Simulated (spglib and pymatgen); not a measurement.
Space group P6₃/mmc (No. 194); a = b = 6.024 Å, c = 4.725 Å, α = β = 90.00°, γ = 120.00°

```
atom  site  symmetry       x       y       z
----  ----  --------  ------  ------  ------
Hf      2d      -6m2  0.6667  0.3333  0.2500
Ti      6h       mm2  0.1614  0.3229  0.2500
```

In the conventional cell, repeated periodically, the Hf atom at (0.6667, 0.3333, 0.2500) of the first cell is removed; no atom relaxes.

Problem. Give the symmetry of the changed crystal and its independent sites.

Solution. Hexagonal, point group -6m2 (order 12, from 24), Pearson symbol hP7. (No energy is implied.) Sites in one of the equivalent settings:

Space group P-6m2 (No. 187); a = 6.0242 Å, b = 6.0242 Å, c = 4.7254 Å, α = 90.00°, β = 90.00°, γ = 120.00°

```json
[
 {"atom": "Hf", "site": "1d", "symmetry": "-6m2", "x": "0.3333", "y": "0.6667", "z": "0.5000"},
 {"atom": "Ti", "site": "3k", "symmetry": "mm2", "x": "0.3229", "y": "0.1614", "z": "0.5000"},
 {"atom": "Ti", "site": "3j", "symmetry": "mm2", "x": "0.1614", "y": "0.3229", "z": "0.0000"}
]
```

The structure is the DFT-relaxed one (GGA, GGA+U or r2SCAN) of Materials Project entry mp-1184672. (spglib and pymatgen; tolerance 0.01 Å.)
